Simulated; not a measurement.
A self-consistent single point of a (100) slab of YN (cut from a parent of space group no. 225; 8 atoms in the cell) with the unnamed code.

Method: PBE (plane waves, PAW; the unnamed code).

The change in words: vacuum of 3 angstrom (first run: 14 Å). Reference geometry:
```yaml
crystal:
  lattice:
    - [3.43343, 0.00000, 0.00000]
    - [-3.43343, 3.43343, 0.00000]
    - [0.00000, 0.00000, 21.28339]
  atoms:
    - { symbol: N, position: [0.00000, 0.00000, 0.32889] }
    - { symbol: N, position: [0.00000, 0.50000, 0.44296] }
    - { symbol: N, position: [0.00000, 0.00000, 0.55703] }
    - { symbol: N, position: [0.00000, 0.50000, 0.67110] }
    - { symbol: Y, position: [0.00000, 0.00000, 0.44296] }
    - { symbol: Y, position: [0.00000, 0.50000, 0.32889] }
    - { symbol: Y, position: [0.00000, 0.00000, 0.67110] }
    - { symbol: Y, position: [0.00000, 0.50000, 0.55703] }
```

Reference input (self-consistent single point, DFT, PBE, plane waves, default PAW files): basis.ecutwfc = 420 eV; kpoints.mp_grid.grid = 9 9 1; hamiltonian.xc = pbe; hamiltonian.pseudopotentials = {kind: paw} (the program's default PAW files); scf.occupations.method = fermi_dirac; scf.occupations.width = 0.01 eV. This run's input differs from it in these lines:

Input for the unnamed code:
```diff
@@ -5,12 +5,12 @@
     - [-3.43342800, 3.43342800, 0.00000000]
-    - [0.00000000, 0.00000000, 21.28339200]
+    - [0.00000000, 0.00000000, 10.28339000]
   atoms:
-    - { symbol: N, position: [0.00000000, 0.00000000, 0.32889500] }
-    - { symbol: N, position: [0.00000000, 0.50000000, 0.44296500] }
-    - { symbol: N, position: [0.00000000, 0.00000000, 0.55703500] }
-    - { symbol: N, position: [0.00000000, 0.50000000, 0.67110500] }
-    - { symbol: Y, position: [0.00000000, 0.00000000, 0.44296500] }
-    - { symbol: Y, position: [0.00000000, 0.50000000, 0.32889500] }
-    - { symbol: Y, position: [0.00000000, 0.00000000, 0.67110500] }
-    - { symbol: Y, position: [0.00000000, 0.50000000, 0.55703500] }
+    - { symbol: N, position: [0.00000000, 0.00000000, 0.14586600] }
+    - { symbol: N, position: [0.00000000, 0.50000000, 0.38195500] }
+    - { symbol: N, position: [0.00000000, 0.00000000, 0.61804500] }
+    - { symbol: N, position: [0.00000000, 0.50000000, 0.85413400] }
+    - { symbol: Y, position: [0.00000000, 0.00000000, 0.38195500] }
+    - { symbol: Y, position: [0.00000000, 0.50000000, 0.14586600] }
+    - { symbol: Y, position: [0.00000000, 0.00000000, 0.85413400] }
+    - { symbol: Y, position: [0.00000000, 0.50000000, 0.61804500] }
 basis:
```

The program printed (abridged):

```
SCF iter   1: F=—  HF=-16943.601811 eV  |F-HF|=—  |Δ(HF+E_count)|=         —  Δρ=1.83e-3  dr2=6.38e-3  ethr=1.77e-3  ⟨swp⟩=6.9  Hψ=2348  notcnv=0
all-band conjugate gradients solve this SCF's bands
preconditioner: auto → Resta (q_TF=auto, 2.453 Å⁻¹)
SCF iter   2: F=—  HF=-16943.597378 eV  |F-HF|=—  |Δ(HF+E_count)|=   4.43e-3  Δρ=9.58e-4  dr2=1.35e-3  ethr=9.97e-6  ⟨swp⟩=2.5  Hψ=1154  notcnv=0  defer=25
SCF iter   3: F=—  HF=-16943.597298 eV  |F-HF|=—  |Δ(HF+E_count)|=   7.96e-5  Δρ=2.35e-4  dr2=8.80e-5  ethr=2.11e-6  ⟨swp⟩=2.2  Hψ=824  notcnv=0  defer=25
SCF iter   4: F=—  HF=-16943.597121 eV  |F-HF|=—  |Δ(HF+E_count)|=   1.77e-4  Δρ=6.86e-5  dr2=5.56e-6  ethr=1.37e-7  ⟨swp⟩=2.2  Hψ=977  notcnv=0  defer=25
SCF iter   5: F=—  HF=-16943.597121 eV  |F-HF|=—  |Δ(HF+E_count)|=   4.34e-7  Δρ=1.89e-5  dr2=3.94e-7  ethr=8.68e-9  ⟨swp⟩=2.0  Hψ=813  notcnv=0  defer=25
SCF iter   6: F=-16943.597121 eV  HF=-16943.597121 eV  |F-HF|=1.03e-8  |Δ(HF+E_count)|=   2.22e-7  Δρ=4.19e-6  dr2=1.65e-8  ethr=1.56e-10  ⟨swp⟩=9.9  Hψ=2294  notcnv=0
SCF 1 converged in 6 iterations: F = -16943.597121 eV  dr2 = 1.65e-8
Free energy (F): -16943.597121 eV
Internal energy: -16943.597121 eV  (E = F + TS)
E sigma→0 (E₀):  -16943.597121 eV
Entropy (-TS):   -0.000001 eV (-0.000 meV/atom)
Fermi energy:    11.626946 eV
--- Forces (eV/Å), atoms counted from 1 ---
  atom   1  N      0.00000000     0.00000000    -0.15545154
  atom   2  N      0.00000000     0.00000000    -0.22299774
  atom   3  N      0.00000000     0.00000000     0.22299774
  atom   4  N      0.00000000     0.00000000     0.15545154
  atom   5  Y      0.00000000     0.00000000    -0.15585180
  atom   6  Y      0.00000000     0.00000000    -0.82774953
  atom   7  Y      0.00000000     0.00000000     0.82774953
  atom   8  Y      0.00000000     0.00000000     0.15585180
--- Stress (GPa, compression-positive) ---
        1.593241       0.000000       0.000000
        0.000000       1.593241       0.000000
        0.000000       0.000000      -1.660296
  P = ⅓ Tr σ = 0.5087 GPa (5.087 kbar)
  The stress holds the Pulay correction. Without it, at fixed plane waves, as pw.x and ABINIT print it: P = 0.2352 GPa
```

The run converged in 6 iterations. Against the reference run the free energy falls by 94.1 meV/atom, the largest force goes from 0.424 to 0.828 eV/Å and the gap on the mesh goes from 0.200 to 0.189 eV.

The starting cell has typed, rounded lattice constants, without a prior relaxation at this level. The slab is cut from that crystal, and its faces are unrelaxed. Its lattice was rescaled by up to half a per cent. Spin polarisation is off, though cut faces can carry moments; a gap of a slab can lie between surface states.
